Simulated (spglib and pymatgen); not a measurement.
Space group Cmcm (No. 63); a = 5.4999 Å, b = 8.6735 Å, c = 8.5034 Å, α = β = γ = 90.00°

```
atom  site  symmetry       x       y       z
----  ----  --------  ------  ------  ------
Mg      8f       m..  0.0000  0.3260  0.0660
Mn      4c       m2m  0.0000  0.1649  0.7500
Ga      8g       ..m  0.2638  0.0837  0.2500
Ga      4a     2/m..  0.0000  0.0000  0.0000
```

**Question.** How many optical modes are there at Γ, of which symmetry, and which show in IR and Raman spectra?

**Answer.** Point group mmm, 12 atoms in the primitive cell, 36 modes. Γ = 5Ag + 4B1g + 2B2g + 4B3g + 3Au + 6B1u + 7B2u + 5B3u. Acoustic: B1u + B2u + B3u. IR active: 5B1u + 6B2u + 4B3u. Raman active: 5Ag + 4B1g + 2B2g + 4B3g. Silent: 3Au. (Labels as in phonopy's character tables, standard setting.)

The structure is the DFT-relaxed one (GGA, GGA+U or r2SCAN) of Materials Project entry mp-1210648. Worked out with spglib and pymatgen to 0.01 Å.
